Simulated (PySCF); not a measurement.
Gas-phase reaction: SiCl₂F₂ + 3 SiF₂ = 2 SiF₄ + 2 SiCl

Method: PySCF energies plus ideal-gas RRHO corrections (1 bar). † marks an energy on the PBE0/def2-TZVP geometry and frequencies; other levels use their own. MP2 and CCSD(T) freeze the core. 6-31G* has spherical d functions here. Open shells (unrestricted): SiCl (multiplicity 2, electronic degeneracy 4); the rest are closed-shell singlets. Spin-orbit splitting is ignored; it lowers the true energy and changes the entropy of SiCl. B3LYP is the form with VWN-RPA correlation. MP2 isn't extrapolated to the basis-set limit; its ΔH°(298 K) is 92.7 kJ in def2-SVP and 90.3 kJ in def2-TZVPP. CCSD(T) isn't extrapolated to the basis-set limit; its ΔH°(298 K) is 97.4 kJ in def2-SVP and 86.5 kJ in def2-TZVPP. The harmonic model lacks anharmonicity and excited electronic states, which grow with temperature; levels with a mode under 35 cm⁻¹ are left out.

```
level              ΔE electronic, kJ  ΔH°(298 K), kJ  ΔS°(298 K), J/K  ΔG°(1000 K), kJ
-----------------  -----------------  --------------  ---------------  ---------------
B3LYP/6-31G*                      83              90              -48              137
BLYP/def2-TZVP†                  125             133              -49              181
CCSD(T)/def2-SVP†                 90              97              -49              145
HF/def2-TZVP†                    -36             -28              -49               20
MP2/def2-SVP†                     85              93              -49              140
MP2/def2-TZVPP†                   82              90              -49              138
PBE/def2-TZVP†                   112             120              -49              168
PBE0/def2-TZVP                    76              84              -49              131
r2SCAN/def2-TZVP†                 60              68              -49              116
```
ΔH° is lowest at HF/def2-TZVP† and highest at BLYP/def2-TZVP†. No reference value is set beside these.
